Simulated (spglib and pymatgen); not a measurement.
Ba2NiWO6: one structure

A powder of Ba$_{2}$NiWO$_{6}$ is cubic.

Simulated powder pattern, Cu Kα, λ = 1.54184 Å (kinematic, ideal powder, no thermal factors, no anomalous dispersion; the 18 strongest lines at most, above 1 %, up to 2θ = 90°):

| 2θ (°) | I/Imax (%) |
|---|---|
| 18.73 | 15 |
| 30.82 | 100 |
| 36.31 | 7.7 |
| 37.98 | 2.0 |
| 44.14 | 30 |
| 48.34 | 3.2 |
| 54.80 | 40 |
| 58.43 | 3.3 |
| 64.20 | 18 |
| 67.52 | 3.2 |
| 72.90 | 18 |
| 76.05 | 1.1 |
| 81.21 | 6.2 |
| 84.27 | 1.9 |
| 89.33 | 22 |

Q: Index the lines and give the lattice centring and cell parameters.

A: With 1/d² = (h² + k² + l²)/a², the values of sin²θ stand in the ratios 3 : 8 : 11 : 12 : 16 : 19 : 24 : 27 : 32 : 35 : 40 : 43 : 48 : 51 : 56. Centring F, a = b = c = 8.207 Å, α = β = γ = 90.00°. Lines: 18.73° (111), 30.82° (220), 36.31° (311), 37.98° (222), 44.14° (400), 48.34° (331), 54.80° (422), 58.43° (511)+(333), 64.20° (440), 67.52° (531), 72.90° (620), 76.05° (533), 81.21° (444), 84.27° (551)+(711), 89.33° (642). The structure behind the pattern has space group Fm-3m (No. 225); the lines alone need not fix it.

Structure: Materials Project mp-504723, relaxed with DFT. Analysis: spglib and pymatgen, 0.01 Å.
